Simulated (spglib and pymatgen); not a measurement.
```
KTaWO6
1.0
   -3.75181     5.27536     3.72306
    3.75181    -5.27536     3.72306
    3.75181     5.27536    -3.72306
K Ta W O
2 2 2 12
Direct
  0.95057   0.96815   0.48242
  0.48573   0.46815   0.51758
  0.00154   0.50154   0.50000
  0.00154   0.00154   0.00000
  0.50269   0.00237   0.00032
  0.00205   0.50237   0.99968
  0.06198   0.24828   0.31370
  0.93458   0.74828   0.68630
  0.69350   0.25002   0.94348
  0.30654   0.75002   0.05652
  0.05788   0.25248   0.93828
  0.31420   0.11960   0.06172
  0.05788   0.61960   0.30540
  0.31420   0.75248   0.69460
  0.68655   0.24633   0.30512
  0.94121   0.38143   0.69488
  0.68655   0.88143   0.94022
  0.94121   0.74633   0.05978
```

Task: Determine the space group and list the independent atoms.

Result: Orthorhombic, point group mm2, Pearson symbol oI36; the primitive cell holds 18 atoms. Sites, in one of the equivalent choices of origin:

Space group Ima2 (No. 46); a = 7.504 Å, b = 10.551 Å, c = 7.446 Å, α = 90.00°, β = 90.00°, γ = 90.00°

```tsv
atom	site	symmetry	x	y	z
K	4b	m..	0.7500	0.2324	0.2818
Ta	4a	..2	0.0000	0.0000	0.9985
W	4b	m..	0.2500	0.2497	0.2476
O	4b	m..	0.7500	0.0637	0.0017
O	4b	m..	0.2500	0.3065	0.0000
O	8c	1	0.0664	0.3718	0.3140
O	8c	1	0.0675	0.1273	0.1861
```

The structure is the DFT-relaxed one (GGA, GGA+U or r2SCAN) of Materials Project entry mp-1223039. By spglib and pymatgen, symprec 0.01 Å.
